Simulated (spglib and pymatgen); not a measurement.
```
CELL_PARAMETERS angstrom
      4.64148     0.00000     0.00000
      0.00000     4.64148     0.00000
      0.00000     0.00000     8.55806
ATOMIC_POSITIONS crystal
  Li 0.00000 0.00000 0.34546
  Li 0.00000 0.00000 0.65454
  Li 0.50000 0.50000 0.84546
  Li 0.50000 0.50000 0.15454
  Fe 0.00000 0.00000 0.00000
  Fe 0.50000 0.50000 0.50000
  F  0.18655 0.81345 0.84670
  F  0.81345 0.18655 0.15330
  F  0.68655 0.68655 0.34670
  F  0.31345 0.31345 0.65330
  F  0.81345 0.18655 0.84670
  F  0.18655 0.81345 0.15330
  F  0.31345 0.31345 0.34670
  F  0.68655 0.68655 0.65330
  F  0.20589 0.79411 0.50000
  F  0.79411 0.20589 0.50000
  F  0.70589 0.70589 0.00000
  F  0.29411 0.29411 0.00000
```

Problem. Give the reciprocal lattice vectors (with 2π) and the volume of the Brillouin zone.

Solution. rows in 1/Å:
```
1.3537  0.0000  0.0000
0.0000  1.3537  0.0000
0.0000  0.0000  0.7342
```

Zone volume 1.345 Å⁻³.

Problem. How many irreducible k-points remain of a Γ-centred 5×5×3 mesh, with time reversal?

Solution. 12 of 75.

Structure: Materials Project mp-755193, relaxed with DFT. By spglib and pymatgen, symprec 0.01 Å.
